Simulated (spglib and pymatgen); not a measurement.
**Sr(CdAs)2: a form to analyse**

A powder of Sr(CdAs)₂ is trigonal.

Simulated powder pattern, Cu Kα, λ = 1.54184 Å (kinematic, ideal powder, no thermal factors, no anomalous dispersion; the 18 strongest lines at most, above 1 %, up to 2θ = 90°):

```json
[
 {"2θ (°)": "11.87", "I/Imax (%)": "12"},
 {"2θ (°)": "22.91", "I/Imax (%)": "21"},
 {"2θ (°)": "25.87", "I/Imax (%)": "77"},
 {"2θ (°)": "33.32", "I/Imax (%)": "100"},
 {"2θ (°)": "36.14", "I/Imax (%)": "14"},
 {"2θ (°)": "40.23", "I/Imax (%)": "95"},
 {"2θ (°)": "43.22", "I/Imax (%)": "45"},
 {"2θ (°)": "48.46", "I/Imax (%)": "14"},
 {"2θ (°)": "53.20", "I/Imax (%)": "26"},
 {"2θ (°)": "55.18", "I/Imax (%)": "24"},
 {"2θ (°)": "60.52", "I/Imax (%)": "16"},
 {"2θ (°)": "64.75", "I/Imax (%)": "11"},
 {"2θ (°)": "67.25", "I/Imax (%)": "16"},
 {"2θ (°)": "68.75", "I/Imax (%)": "23"},
 {"2θ (°)": "73.13", "I/Imax (%)": "16"},
 {"2θ (°)": "75.19", "I/Imax (%)": "17"},
 {"2θ (°)": "81.37", "I/Imax (%)": "9.5"},
 {"2θ (°)": "86.92", "I/Imax (%)": "10"}
]
```

Problem. What lattice and cell parameters give these lines?

Solution. Centring P, a = b = 4.483 Å, c = 7.456 Å, α = β = 90.00°, γ = 120.00°. Lines: 11.87° (0001), 22.91° (1 0 -1 0), 25.87° (1 0 -1 1)+(0 1 -1 1), 33.32° (0 1 -1 2)+(1 0 -1 2), 36.14° (0003), 40.23° (1 1 -2 0), 43.22° (0 1 -1 3)+(1 0 -1 3), 48.46° (0 2 -2 1)+(2 0 -2 1), 53.20° (2 0 -2 2)+(0 2 -2 2), 55.18° (1 1 -2 3), 60.52° (2 0 -2 3)+(0 2 -2 3), 64.75° (2 1 -3 1)+(1 2 -3 1), 67.25° (0 1 -1 5)+(1 0 -1 5), 68.75° (1 2 -3 2)+(2 1 -3 2), 73.13° (3 0 -3 0), 75.19° (1 2 -3 3)+(2 1 -3 3), 81.37° (2 0 -2 5)+(0 2 -2 5), 86.92° (2 2 -4 0). The structure behind the pattern has space group P-3m1 (No. 164); the lines alone need not fix it.

The structure is the DFT-relaxed one (GGA, GGA+U or r2SCAN) of Materials Project entry mp-7771. Worked out with spglib and pymatgen to 0.01 Å.
